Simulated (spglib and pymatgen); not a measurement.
# Ce(SeO₃)₂: a form to analyse

```cif
data_Ce4O24Se8
_chemical_formula_sum 'Ce4 Se8 O24'
_space_group_name_H-M_alt 'P21/c'
_space_group_IT_number 14
_space_group_name_Hall '-P 2ybc'
_cell_length_a 7.07195
_cell_length_b 10.74705
_cell_length_c 8.60823
_cell_angle_alpha 90.000
_cell_angle_beta 125.826
_cell_angle_gamma 90.000
loop_
_atom_site_label
_atom_site_type_symbol
_atom_site_symmetry_multiplicity
_atom_site_Wyckoff_symbol
_atom_site_fract_x
_atom_site_fract_y
_atom_site_fract_z
_atom_site_occupancy
Ce1 Ce 4 e 0.75170 0.09600 0.01100 1
Se1 Se 4 e 0.18940 0.28400 0.42980 1
Se2 Se 4 e 0.28000 0.57320 0.06540 1
O1 O 4 e 0.05260 0.24280 0.19770 1
O2 O 4 e 0.00330 0.39910 0.40920 1
O3 O 4 e 0.38720 0.39370 0.45980 1
O4 O 4 e 0.51720 0.47940 0.20970 1
O5 O 4 e 0.15170 0.58740 0.18300 1
O6 O 4 e 0.58680 0.21560 0.38100 1
```

Task: Compute the powder pattern for Cu Kα1 radiation (λ = 1.54056 Å).

Result: Simulated powder pattern, Cu Kα1, λ = 1.54056 Å (kinematic, ideal powder, no thermal factors, no anomalous dispersion; the 30 strongest lines at most, above 1 %, up to 2θ = 90°):

```tsv
2θ (°)	d (Å)	I/Imax (%)	hkl
15.12	5.853	37	(011)
15.42	5.740	6.4	(-1 1 1)
17.52	5.059	8.8	(110)
22.66	3.921	6.3	(120)
25.50	3.490	48	(002)
26.23	3.395	74	(-2 0 2)
26.52	3.358	9.6	(-1 2 2)
26.55	3.355	11	(111)
26.84	3.319	18	(012)
27.97	3.187	15	(031)
29.37	3.038	100	(130)
31.17	2.867	27	(200)
32.50	2.753	36	(-1 3 2)
33.01	2.711	14	(-1 1 3)
39.60	2.274	9.2	(013)
41.96	2.151	12	(-2 0 4)
42.42	2.129	6.8	(042)
45.20	2.004	18	(132)
46.09	1.968	37	(-3 3 2)
50.94	1.791	9.8	(060)
51.65	1.768	8.3	(-1 3 4)
52.45	1.743	14	(-3 3 4)+(-4 1 3)
52.82	1.732	6.5	(-1 6 1)
52.93	1.728	8.6	(-4 0 2)
53.97	1.697	7.7	(-4 0 4)
54.36	1.686	13	(330)
57.81	1.594	6.8	(062)
58.19	1.584	6.7	(-2 6 2)
60.94	1.519	6.4	(260)
71.96	1.311	6.5	(-5 3 4)
```

Coordinates from mp-541090 of the Materials Project (computed, not measured). By spglib and pymatgen, symprec 0.01 Å.
